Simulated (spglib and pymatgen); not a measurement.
Simulated powder pattern, Cu Kα, λ = 1.54184 Å (kinematic, ideal powder, no thermal factors, no anomalous dispersion; the 14 strongest lines at most, above 1 %, up to 2θ = 90°):

| 2θ (°) | I/Imax (%) |
|---|---|
| 23.07 | 19 |
| 23.92 | 36 |
| 29.01 | 41 |
| 31.35 | 20 |
| 32.25 | 41 |
| 33.03 | 46 |
| 33.31 | 100 |
| 33.64 | 97 |
| 35.10 | 60 |
| 39.43 | 19 |
| 48.97 | 30 |
| 60.10 | 23 |
| 61.84 | 16 |
| 62.05 | 16 |

Problem. To which candidate does the pattern belong?
(A) Y3Ge4, Cmcm (No. 63), a = 4.0723 Å, b = 10.6667 Å, c = 14.2658 Å, α = β = γ = 90.00°
(B) YAl, Cmcm (No. 63), a = 4.0041 Å, b = 11.4899 Å, c = 4.3372 Å, α = β = γ = 90.00°
(C) Y2Al, Pnma (No. 62), a = 6.6092 Å, b = 5.1128 Å, c = 9.4903 Å, α = β = γ = 90.00°
(D) YAl3, P6₃/mmc (No. 194), a = b = 6.2658 Å, c = 4.5946 Å, α = β = 90.00°, γ = 120.00°

Solution. C, Y2Al, Pnma (No. 62), a = 6.6092 Å, b = 5.1128 Å, c = 9.4903 Å, α = β = γ = 90.00°

Other candidates: YAl3, DFT-relaxed, Materials Project mp-865527; YAl, DFT-relaxed, Materials Project mp-11228; Y3Ge4, DFT-relaxed, Materials Project mp-17381.

Structure: Materials Project mp-11230, relaxed with DFT. (spglib and pymatgen; tolerance 0.01 Å.)
